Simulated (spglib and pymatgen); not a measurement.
```xyz
5
Lattice="4.1594 0.0000 0.0000 0.0000 4.1594 0.0000 0.0000 0.0000 4.1594" Properties=species:S:1:pos:R:3 pbc="T T T"
Ce     2.0797     2.0797     2.0797
Ru     2.0797     0.0000     0.0000
Ru     0.0000     2.0797     0.0000
Ru     0.0000     0.0000     2.0797
C      0.0000     0.0000     0.0000
```

Find the space group, the conventional cell and the occupied Wyckoff positions.

Cubic, point group m-3m, Pearson symbol cP5, anti-perovskite structure; the primitive cell holds 5 atoms. Sites, in one of the equivalent choices of origin:

Space group Pm-3m (No. 221); a = b = c = 4.159 Å, α = β = γ = 90.00°

```csv
atom,site,symmetry,x,y,z
Ce,1b,m-3m,0.5000,0.5000,0.5000
Ru,3d,4/mm.m,0.0000,0.0000,0.5000
C,1a,m-3m,0.0000,0.0000,0.0000
```

The structure is the DFT-relaxed one (GGA, GGA+U or r2SCAN) of Materials Project entry mp-1206127. By spglib and pymatgen, symprec 0.01 Å.
